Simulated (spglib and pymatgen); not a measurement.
```cif
data_Hf5K4O12
_chemical_formula_sum 'K4 Hf5 O12'
_space_group_name_H-M_alt 'P-3m1'
_space_group_IT_number 164
_space_group_name_Hall '-P 3 2"'
_cell_length_a 5.76574
_cell_length_b 5.76574
_cell_length_c 10.32436
_cell_angle_alpha 90.000
_cell_angle_beta 90.000
_cell_angle_gamma 120.000
loop_
_atom_site_label
_atom_site_type_symbol
_atom_site_symmetry_multiplicity
_atom_site_Wyckoff_symbol
_atom_site_fract_x
_atom_site_fract_y
_atom_site_fract_z
_atom_site_occupancy
K1 K 2 c 0.00000 0.00000 0.32302 1
K2 K 2 d 0.33333 0.66667 0.11315 1
Hf1 Hf 2 d 0.33333 0.66667 0.47645 1
Hf2 Hf 1 a 0.00000 0.00000 0.00000 1
Hf3 Hf 2 d 0.66667 0.33333 0.21646 1
O1 O 6 i 0.33008 0.16504 0.12121 1
O2 O 6 i 0.50970 0.01940 0.37736 1
```

### Question
List the strongest reflections for neutron radiation (λ = 1.5401 Å).

### Answer
Simulated powder pattern, neutron, λ = 1.5401 Å (kinematic, ideal powder, no thermal factors, coherent scattering alone; the 30 strongest lines at most, above 1 %, up to 2θ = 90°):

| 2θ (°) | I/Imax (%) | hkl |
|---|---|---|
| 19.73 | 52 | (1 0 -1 1)+(0 1 -1 1) |
| 24.78 | 5.3 | (1 0 -1 2)+(0 1 -1 2) |
| 30.99 | 15 | (1 1 -2 0) |
| 31.54 | 13 | (0 1 -1 3)+(1 0 -1 3) |
| 34.72 | 10 | (0004) |
| 37.00 | 25 | (0 2 -2 1)+(2 0 -2 1) |
| 40.07 | 15 | (2 0 -2 2)+(0 2 -2 2) |
| 44.80 | 100 | (2 0 -2 3)+(0 2 -2 3) |
| 47.21 | 30 | (1 1 -2 4) |
| 49.01 | 14 | (2 1 -3 1)+(1 2 -3 1) |
| 50.82 | 5.7 | (0 2 -2 4)+(2 0 -2 4) |
| 51.50 | 9.9 | (2 1 -3 2)+(1 2 -3 2) |
| 55.47 | 15 | (1 2 -3 3)+(2 1 -3 3) |
| 56.50 | 7.6 | (1 0 -1 6)+(0 1 -1 6) |
| 57.89 | 25 | (0 2 -2 5)+(2 0 -2 5) |
| 64.58 | 69 | (2 2 -4 0) |
| 65.85 | 33 | (0 2 -2 6)+(2 0 -2 6) |
| 65.97 | 10 | (0 1 -1 7)+(1 0 -1 7) |
| 66.80 | 18 | (0 3 -3 4)+(3 0 -3 4) |
| 68.25 | 11 | (1 3 -4 1)+(3 1 -4 1) |
| 73.27 | 8.5 | (0008) |
| 73.65 | 7.2 | (3 1 -4 3)+(1 3 -4 3) |
| 74.54 | 5.5 | (2 1 -3 6)+(1 2 -3 6) |
| 75.45 | 16 | (2 2 -4 4) |
| 76.83 | 7.5 | (4 0 -4 1)+(0 4 -4 1) |
| 78.79 | 5.3 | (0 4 -4 2)+(4 0 -4 2) |
| 82.02 | 40 | (0 4 -4 3)+(4 0 -4 3) |
| 83.00 | 12 | (1 2 -3 7)+(2 1 -3 7) |
| 85.12 | 12 | (3 2 -5 1)+(2 3 -5 1) |
| 89.94 | 6.2 | (4 1 -5 0) |

Coordinates from mp-974482 of the Materials Project (computed, not measured). Analysis: spglib and pymatgen, 0.01 Å.
